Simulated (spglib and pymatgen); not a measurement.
A powder of LaAl3Au is tetragonal.

Simulated powder pattern, Co Kα, λ = 1.79026 Å (kinematic, ideal powder, no thermal factors, no anomalous dispersion; the 18 strongest lines at most, above 1 %, up to 2θ = 90°):

```tsv
2θ (°)	I/Imax (%)
18.87	36
25.53	48
33.73	60
37.35	100
38.93	52
48.45	41
51.93	10
52.45	12
54.55	31
55.55	13
62.73	46
69.63	15
70.94	14
75.92	24
79.65	7.4
80.90	11
83.03	11
84.01	13
```

Q: What lattice and cell parameters give these lines?

A: Centring I, a = b = 4.363 Å, c = 10.922 Å, α = β = γ = 90.00°. Lines: 18.87° (002), 25.53° (101), 33.73° (110), 37.35° (103), 38.93° (112), 48.45° (200), 51.93° (114), 52.45° (202), 54.55° (105), 55.55° (211), 62.73° (213), 69.63° (116), 70.94° (220), 75.92° (215), 79.65° (206), 80.90° (310), 83.03° (303), 84.01° (312). The structure behind the pattern has space group I4mm (No. 107); the lines alone need not fix it.

Structure: Materials Project mp-1069603, relaxed with DFT. Worked out with spglib and pymatgen to 0.01 Å.
